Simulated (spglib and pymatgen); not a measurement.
Film: Zr2NiAs2, P6₃/mmc (No. 194), a = b = 3.9083 Å, c = 13.2347 Å, α = β = 90.00°, γ = 120.00°.

Substrate: InP, F-43m (No. 216), a = b = c = 5.9039 Å, α = β = γ = 90.00°; face (001).

### Question
Find a small coincidence cell for low-index faces of Zr2NiAs2 on InP (001), and its misfit.

### Answer
One answer among several that fit: lattice matching after Zur and McGill, cells up to 250 Å², about 3 % in length and 1 % in angle, strain as put on the film; geometry alone, chemistry at the interface ignored.

| film face | film meshes | substrate meshes | area (Å²) | side 1 (Å) | side 2 (Å) | angle (°) | strain 1 (%) | strain 2 (%) |
|---|---|---|---|---|---|---|---|---|
| (001) | none | – | – | – | – | – | – | – |
| (100) | none | – | – | – | – | – | – | – |
| (110) | 2 | 10 | 174.3 | 13.20 | 13.20 | 90.0 | -0.2 | -2.5 |
| (101) | none | – | – | – | – | – | – | – |

InP: Coordinates from mp-20351 of the Materials Project (computed, not measured).

Coordinates from mp-8786 of the Materials Project (computed, not measured). Analysis: spglib and pymatgen, 0.01 Å.
